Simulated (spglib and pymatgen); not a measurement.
```cif
data_Ga4Se32Ta16
_chemical_formula_sum 'Ta16 Ga4 Se32'
_space_group_name_H-M_alt 'F-43m'
_space_group_IT_number 216
_space_group_name_Hall 'F -4 2 3'
_cell_length_a 10.44940
_cell_length_b 10.44940
_cell_length_c 10.44940
_cell_angle_alpha 90.000
_cell_angle_beta 90.000
_cell_angle_gamma 90.000
loop_
_atom_site_label
_atom_site_type_symbol
_atom_site_symmetry_multiplicity
_atom_site_Wyckoff_symbol
_atom_site_fract_x
_atom_site_fract_y
_atom_site_fract_z
_atom_site_occupancy
Ta1 Ta 16 e 0.89799 0.89799 0.89799 1
Ga1 Ga 4 b 0.50000 0.50000 0.50000 1
Se1 Se 16 e 0.13515 0.13515 0.13515 1
Se2 Se 16 e 0.63479 0.63479 0.63479 1
```

Question: Describe the stacking of atomic layers parallel to (110) and the surface mesh of an ideal cut.

Answer: Surface mesh 7.389 Å × 10.449 Å, angle 90.0°, area 77.21 Å². The stacking repeats (up to a lateral shift) every 3.694 Å. Layers (atoms within 0.1 Å grouped), per mesh:

```tsv
layer	height (Å)	atoms	gap to next (Å)
1	0.00	Ga Se4 Ta2	1.51
2	1.51	Ta	0.19
3	1.70	Se2	0.29
4	1.99	Se2	0.19
5	2.19	Ta	1.51
```

The structure is the DFT-relaxed one (GGA, GGA+U or r2SCAN) of Materials Project entry mp-3663. (spglib and pymatgen; tolerance 0.01 Å.)
